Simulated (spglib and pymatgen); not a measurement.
## LiEu2Si3 structure problem

Space group C2/m (No. 12); a = 15.3209 Å, b = 4.5253 Å, c = 7.8083 Å, α = γ = 90.00°, β = 104.72°

| atom | site | symmetry | x | y | z |
|---|---|---|---|---|---|
| Li | 4i | m | 0.2127 | 0.0000 | 0.2867 |
| Eu | 4i | m | 0.3749 | 0.0000 | 0.0632 |
| Eu | 4i | m | 0.3896 | 0.0000 | 0.5706 |
| Si | 4i | m | 0.2039 | 0.0000 | 0.7088 |
| Si | 4i | m | 0.0431 | 0.0000 | 0.1467 |
| Si | 4i | m | 0.0466 | 0.0000 | 0.6492 |

Question: Which reflections appear in the electron diffraction pattern down [210]?

Answer: one of each Friedel pair, out to 0.79 1/Å (kinematic intensities, thin crystal, no double diffraction; above 0.5 % of the strongest):

| hkl | g (1/Å) | d (Å) | I (%) |
|---|---|---|---|
| 001 | 0.132 | 7.552 | 8.8 |
| 002 | 0.265 | 3.776 | 100 |
| 003 | 0.397 | 2.517 | 37 |
| 004 | 0.530 | 1.888 | 32 |
| 005 | 0.662 | 1.510 | 2.5 |
| 006 | 0.794 | 1.259 | 64 |

The structure is the DFT-relaxed one (GGA, GGA+U or r2SCAN) of Materials Project entry mp-581678. By spglib and pymatgen, symprec 0.01 Å.
